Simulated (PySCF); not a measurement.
SMILES C[SiH](C[SiH](Cl)Cl)C (C3H10Cl2Si2), GFN2-xTB optimised geometry.

```
17

Si    -0.43     1.40     0.00
Cl    -1.08     3.32     0.00
Cl     1.59     1.40     0.00
C     -1.08     0.50    -1.54
Si    -0.40    -1.26    -1.84
C     -1.42    -2.05    -3.24
C     -0.57    -2.28    -0.25
H     -0.88     0.79     1.25
H     -2.16     0.46    -1.48
H     -0.86     1.10    -2.42
H      1.02    -1.18    -2.24
H     -1.06    -3.05    -3.47
H     -1.36    -1.47    -4.15
H     -2.47    -2.14    -2.97
H     -1.59    -2.27     0.13
H     -0.30    -3.32    -0.41
H      0.08    -1.89     0.54
```

Density from PySCF with CAM-B3LYP/def2-SVP at that geometry.

Minimum of the electron density along straight lines between bonded atoms, close to the bond critical point (lines longer than 1.1 times the sum of covalent radii, or with two minima, are not listed):

```csv
bond,length / Å,ρ at the minimum / e bohr⁻³,∇²ρ there / e bohr⁻⁵,position (fraction from the first atom)
Si1–Cl2,2.026,0.097,0.32,0.37
Si1–Cl3,2.020,0.098,0.33,0.37
Si1–C4,1.892,0.116,0.30,0.38
C4–Si5,1.918,0.106,0.31,0.62
Si5–C6,1.902,0.111,0.32,0.38
Si5–C7,1.900,0.112,0.33,0.38
Si1–H8,1.457,0.123,0.33,0.49
C4–H9,1.090,0.267,-0.93,0.62
C4–H10,1.091,0.267,-0.93,0.63
Si5–H11,1.471,0.117,0.33,0.49
C6–H12,1.085,0.272,-0.98,0.63
C6–H13,1.086,0.272,-0.98,0.63
C6–H14,1.086,0.272,-0.98,0.63
C7–H15,1.086,0.271,-0.98,0.63
C7–H16,1.086,0.272,-0.99,0.63
C7–H17,1.085,0.272,-0.98,0.63
```
